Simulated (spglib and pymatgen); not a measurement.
```yaml
crystal:
  lattice:
    - [-4.38290, 4.38290, 2.54941]
    - [4.38290, -4.38290, 2.54941]
    - [4.38290, 4.38290, -2.54941]
  atoms:
    - { symbol: Ca, position: [0.00000, 0.00000, 0.00000] }
    - { symbol: Al, position: [0.00000, 0.34840, 0.34840] }
    - { symbol: Al, position: [0.00000, 0.65160, 0.65160] }
    - { symbol: Al, position: [0.34840, 0.00000, 0.34840] }
    - { symbol: Al, position: [0.65160, 0.00000, 0.65160] }
    - { symbol: Al, position: [0.50000, 0.27895, 0.77895] }
    - { symbol: Al, position: [0.50000, 0.72105, 0.22105] }
    - { symbol: Al, position: [0.27895, 0.50000, 0.77895] }
    - { symbol: Al, position: [0.72105, 0.50000, 0.22105] }
    - { symbol: Cu, position: [0.50000, 0.50000, 0.50000] }
    - { symbol: Cu, position: [0.50000, 0.00000, 0.00000] }
    - { symbol: Cu, position: [0.00000, 0.00000, 0.50000] }
    - { symbol: Cu, position: [0.00000, 0.50000, 0.00000] }
```

Problem. Give it as an XYZ file.

Solution. 
```xyz
13
Lattice="-4.3829 4.3829 2.5494 4.3829 -4.3829 2.5494 4.3829 4.3829 -2.5494" Properties=species:S:1:pos:R:3 pbc="T T T"
Ca     0.0000     0.0000     0.0000
Al     3.0540     0.0000     0.0000
Al     5.7118     0.0000     0.0000
Al     0.0000     3.0540     0.0000
Al     0.0000     5.7118     0.0000
Al     2.4452     4.3829     0.0000
Al     1.9377     0.0000     2.5494
Al     4.3829     2.4452     0.0000
Al     0.0000     1.9377     2.5494
Cu     2.1915     2.1915     1.2747
Cu    -2.1915     2.1915     1.2747
Cu     2.1915     2.1915    -1.2747
Cu     2.1915    -2.1915     1.2747
```

The structure is the DFT-relaxed one (GGA, GGA+U or r2SCAN) of Materials Project entry mp-10877. (spglib and pymatgen; tolerance 0.01 Å.)
